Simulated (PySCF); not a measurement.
Gas-phase reaction: AlOH + F2 = AlF2OH

Energies from PySCF, thermal terms from the rigid-rotor harmonic-oscillator model, ideal gas at 1 bar. S°(298 K) at PBE0/def2-TZVP differs from the NASA 1993 table for AlOH (+24 J/mol/K); whether the harmonic model or the table's entry is off was not settled. † marks an energy on the PBE0/def2-TZVP geometry and frequencies. MP2 freezes the core. All species are closed-shell singlets. AlF2OH: computed as isolated molecules; such fragments, hydroxides, amides, oligomers or adducts are transient or little studied in the gas. MP2 isn't extrapolated to the basis-set limit; its ΔH°(298 K) is -969.8 kJ in def2-SVP and -999.2 kJ in def2-TZVPP. The harmonic model lacks anharmonicity and excited electronic states, which grow with temperature; levels with a mode under 35 cm⁻¹ are left out. Soft modes under 120 cm⁻¹ make the harmonic entropy rough for AlOH.

ΔH° and ΔS° at 298 K: BLYP/def2-TZVP† -888 kJ, -144 J/K; HF/def2-TZVP† -995 kJ, -144 J/K; MP2/def2-TZVPP† -999 kJ, -144 J/K.

Problem. With the heat capacities included, give log10 K (1 bar) at 800, 1400, 1600, 1800, 2000 K from BLYP/def2-TZVP†, HF/def2-TZVP†, MP2/def2-TZVPP†.

Solution. 
| T (K) | BLYP/def2-TZVP† | HF/def2-TZVP† | MP2/def2-TZVPP† |
|---|---|---|---|
| 800 | 50.5 | 57.5 | 57.7 |
| 1400 | 25.7 | 29.7 | 29.9 |
| 1600 | 21.6 | 25.1 | 25.2 |
| 1800 | 18.4 | 21.5 | 21.6 |
| 2000 | 15.9 | 18.7 | 18.8 |
